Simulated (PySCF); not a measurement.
CCl$_{2}$F$_{2}$, triplet, at the geometry of the source list (a higher spin typed on purpose: for a closed-shell molecule this is an excited state); HF/cc-pVDZ, IEF-PCM(n-hexane) in PySCF.

PySCF was given this input:
```python
from pyscf import gto, scf, solvent

mol = gto.M(
    atom='''
F    -0.062600   -0.936700   -1.012300
C    -0.010500   -0.083200    0.004700
F    -0.114600   -0.798900    1.121200
Cl   -1.361600    1.054400   -0.104600
Cl    1.549300    0.764400   -0.008900
''',
    basis='cc-pvdz',
    charge=0,
    spin=2,
    verbose=4,
)

mf = scf.UHF(mol)
mf = mf.PCM()
mf.with_solvent.method = 'IEF-PCM'
mf.with_solvent.eps = 1.8819
mf.kernel()
mf.analyze()
```

Predict the main parts of the log of this PySCF run.


```
PySCF version 2.14.0

[INPUT] verbose = 4
[INPUT] num. atoms = 5
[INPUT] num. electrons = 58
[INPUT] charge = 0
[INPUT] spin (= nelec alpha-beta = 2S) = 2
[INPUT] symmetry False subgroup None
[INPUT] Mole.unit = angstrom
[INPUT] Symbol           X                Y                Z      unit          X                Y                Z       unit  Magmom
[...]
nuclear repulsion = 303.320553693202
number of shells = 25
number of NR pGTOs = 160
number of NR cGTOs = 78
basis = cc-pvdz
ecp = {}

******** <class 'pyscf.solvent._attach_solvent.PCMUHF'> ********
method = PCMUHF
initial guess = minao
damping factor = 0
level_shift factor = 0
DIIS = <class 'pyscf.scf.diis.CDIIS'>
diis_start_cycle = 1
diis_space = 8
diis_damp = 0
SCF conv_tol = 1e-09
SCF conv_tol_grad = None
SCF max_cycles = 50
direct_scf = True
direct_scf_tol = 1e-13
number electrons alpha = 30  beta = 28
******** <class 'pyscf.solvent.pcm.PCM'> (In testing) ********

WARN: PCM is an experimental feature. It is still in testing.
Features and APIs may be changed in the future.

lebedev_order = 29 (302 grids per sphere)
eps = 1.8819
frozen = False
Set gradient conv threshold to 3.16228e-05
PCM E_diel = -0.000130532523411712
Solvent Energy = -0.000130532523411712
init E= -1156.50405875776

PCM E_diel = -0.00222953291995771
Solvent Energy = -0.00222953291995771
cycle= 1 E= -1155.31667825884  delta_E= 1.19  |g|= 0.581  |ddm|= 4.45
PCM E_diel = -0.000562727555354345
Solvent Energy = -0.000562727555354345
cycle= 2 E= -1155.41697371419  delta_E= -0.1  |g|= 0.391  |ddm|= 1.98
PCM E_diel = -0.000740740096717018
Solvent Energy = -0.000740740096717018
cycle= 3 E= -1155.47543736577  delta_E= -0.0585  |g|= 0.0521  |ddm|= 0.469
PCM E_diel = -0.000694870385596173
Solvent Energy = -0.000694870385596173
cycle= 4 E= -1155.47968379078  delta_E= -0.00425  |g|= 0.0206  |ddm|= 0.265
PCM E_diel = -0.000682045730741885
Solvent Energy = -0.000682045730741885
cycle= 5 E= -1155.48053380838  delta_E= -0.00085  |g|= 0.0101  |ddm|= 0.129
PCM E_diel = -0.000678027576052171
Solvent Energy = -0.000678027576052171
cycle= 6 E= -1155.48083037437  delta_E= -0.000297  |g|= 0.00598  |ddm|= 0.0623
PCM E_diel = -0.00068193026143577
Solvent Energy = -0.00068193026143577
cycle= 7 E= -1155.48099070191  delta_E= -0.00016  |g|= 0.00552  |ddm|= 0.032
PCM E_diel = -0.000685493659197184
Solvent Energy = -0.000685493659197184
cycle= 8 E= -1155.48105124778  delta_E= -6.05e-05  |g|= 0.00583  |ddm|= 0.0101
PCM E_diel = -0.000669939961889566
Solvent Energy = -0.000669939961889566
cycle= 9 E= -1155.48080885283  delta_E= 0.000242  |g|= 0.00361  |ddm|= 0.0562
PCM E_diel = -0.000669609675412167
Solvent Energy = -0.000669609675412167
cycle= 10 E= -1155.48077158043  delta_E= 3.73e-05  |g|= 0.00169  |ddm|= 0.0382
PCM E_diel = -0.000671011035931744
Solvent Energy = -0.000671011035931744
cycle= 11 E= -1155.48078176098  delta_E= -1.02e-05  |g|= 0.000773  |ddm|= 0.0136
PCM E_diel = -0.000671100114513605
Solvent Energy = -0.000671100114513605
cycle= 12 E= -1155.4807844618  delta_E= -2.7e-06  |g|= 0.000499  |ddm|= 0.00333
PCM E_diel = -0.000671054170551011
Solvent Energy = -0.000671054170551011
cycle= 13 E= -1155.48078530078  delta_E= -8.39e-07  |g|= 0.000263  |ddm|= 0.00229
PCM E_diel = -0.000671110829622635
Solvent Energy = -0.000671110829622635
cycle= 14 E= -1155.4807855636  delta_E= -2.63e-07  |g|= 0.000103  |ddm|= 0.00136
PCM E_diel = -0.000671001947033038
Solvent Energy = -0.000671001947033038
cycle= 15 E= -1155.48078558451  delta_E= -2.09e-08  |g|= 4.52e-05  |ddm|= 0.000501
PCM E_diel = -0.000671042614838868
Solvent Energy = -0.000671042614838868
cycle= 16 E= -1155.48078558734  delta_E= -2.83e-09  |g|= 1.87e-05  |ddm|= 0.000164
PCM E_diel = -0.000671050533840756
Solvent Energy = -0.000671050533840756
cycle= 17 E= -1155.48078558814  delta_E= -8.06e-10  |g|= 1.24e-05  |ddm|= 0.000116
PCM E_diel = -0.000671051674448959
Solvent Energy = -0.000671051674448959
[...]
converged SCF energy = -1155.48078558864  <S^2> = 2.0264973  2S+1 = 3.0176131
Total Energy =                       -1155.480785588643585
[...]
Two-electron Coulomb Energy =          824.799998897348701
DFT Exchange-Correlation Energy =      -80.498498360015105
**** MO energy ****
                             alpha | beta                alpha | beta
[...]
To work with the spin densities directly, `use mulliken_meta_spin()` only printing them here.

 ** Mulliken spin pop alpha/beta on meta-lowdin orthogonal AOs **
 ** Mulliken Spin Density (per AO)  **
spin_pop of  0 F 1s        0.00000
spin_pop of  0 F 2s       -0.00090
spin_pop of  0 F 3s        0.00010
spin_pop of  0 F 2px      -0.00597
spin_pop of  0 F 2py       0.00342
spin_pop of  0 F 2pz      -0.00666
spin_pop of  0 F 3px      -0.00003
spin_pop of  0 F 3py       0.00045
spin_pop of  0 F 3pz       0.00006
spin_pop of  0 F 3dxy      0.00001
spin_pop of  0 F 3dyz     -0.00002
spin_pop of  0 F 3dz^2    -0.00001
spin_pop of  0 F 3dxz      0.00001
spin_pop of  0 F 3dx2-y2   -0.00000
spin_pop of  1 C 1s        0.00000
spin_pop of  1 C 2s        0.25302
spin_pop of  1 C 3s        0.00340
spin_pop of  1 C 2px      -0.04417
spin_pop of  1 C 2py       0.24104
spin_pop of  1 C 2pz       0.01536
spin_pop of  1 C 3px       0.00085
spin_pop of  1 C 3py       0.00189
spin_pop of  1 C 3pz       0.00068
spin_pop of  1 C 3dxy     -0.00008
spin_pop of  1 C 3dyz     -0.00051
spin_pop of  1 C 3dz^2    -0.00010
spin_pop of  1 C 3dxz      0.00009
spin_pop of  1 C 3dx2-y2   -0.00091
spin_pop of  2 F 1s        0.00000
spin_pop of  2 F 2s       -0.00089
spin_pop of  2 F 3s        0.00010
spin_pop of  2 F 2px      -0.00599
spin_pop of  2 F 2py       0.00480
spin_pop of  2 F 2pz      -0.00802
spin_pop of  2 F 3px      -0.00003
spin_pop of  2 F 3py       0.00049
spin_pop of  2 F 3pz       0.00002
spin_pop of  2 F 3dxy      0.00000
spin_pop of  2 F 3dyz     -0.00003
spin_pop of  2 F 3dz^2    -0.00001
spin_pop of  2 F 3dxz      0.00001
spin_pop of  2 F 3dx2-y2    0.00000
spin_pop of  3 Cl 1s        0.00000
spin_pop of  3 Cl 2s       -0.00000
spin_pop of  3 Cl 3s        0.03143
spin_pop of  3 Cl 4s        0.00201
spin_pop of  3 Cl 2px       0.00001
spin_pop of  3 Cl 2py       0.00000
spin_pop of  3 Cl 2pz      -0.00000
spin_pop of  3 Cl 3px       0.53439
spin_pop of  3 Cl 3py       0.19734
spin_pop of  3 Cl 3pz       0.00036
spin_pop of  3 Cl 4px       0.00644
spin_pop of  3 Cl 4py       0.00181
spin_pop of  3 Cl 4pz       0.00039
spin_pop of  3 Cl 3dxy      0.00533
spin_pop of  3 Cl 3dyz      0.00011
spin_pop of  3 Cl 3dz^2     0.00032
spin_pop of  3 Cl 3dxz      0.00040
spin_pop of  3 Cl 3dx2-y2    0.00307
spin_pop of  4 Cl 1s        0.00000
spin_pop of  4 Cl 2s       -0.00000
spin_pop of  4 Cl 3s        0.03109
spin_pop of  4 Cl 4s        0.00201
spin_pop of  4 Cl 2px       0.00001
spin_pop of  4 Cl 2py       0.00000
spin_pop of  4 Cl 2pz      -0.00000
spin_pop of  4 Cl 3px       0.46182
spin_pop of  4 Cl 3py       0.25122
spin_pop of  4 Cl 3pz       0.00168
spin_pop of  4 Cl 4px       0.00759
spin_pop of  4 Cl 4py       0.00050
spin_pop of  4 Cl 4pz       0.00033
spin_pop of  4 Cl 3dxy      0.00136
spin_pop of  4 Cl 3dyz      0.00005
spin_pop of  4 Cl 3dz^2     0.00034
spin_pop of  4 Cl 3dxz      0.00041
spin_pop of  4 Cl 3dx2-y2    0.00676
 ** Mulliken Spin Density (per atom)  **
spin density of  0 F =     -0.00956
spin density of  1 C =      0.47055
spin density of  2 F =     -0.00956
spin density of  3 Cl =      0.78340
spin density of  4 Cl =      0.76517
 ** Mulliken pop alpha/beta on meta-lowdin orthogonal AOs **
 ** Mulliken pop       alpha | beta **
In total            30.00000 | 28.00000
 ** Mulliken atomic charges   ( Nelec_alpha | Nelec_beta ) **
charge of  0F =     -0.29992  (     4.64518      4.65474 )
charge of  1C =      0.45979  (     3.00538      2.53483 )
charge of  2F =     -0.30100  (     4.64572      4.65528 )
charge of  3Cl =      0.08244  (     8.85048      8.06708 )
charge of  4Cl =      0.05870  (     8.85323      8.08807 )
Dipole moment(X, Y, Z, Debye): -0.09807,  0.55261, -0.04616
```
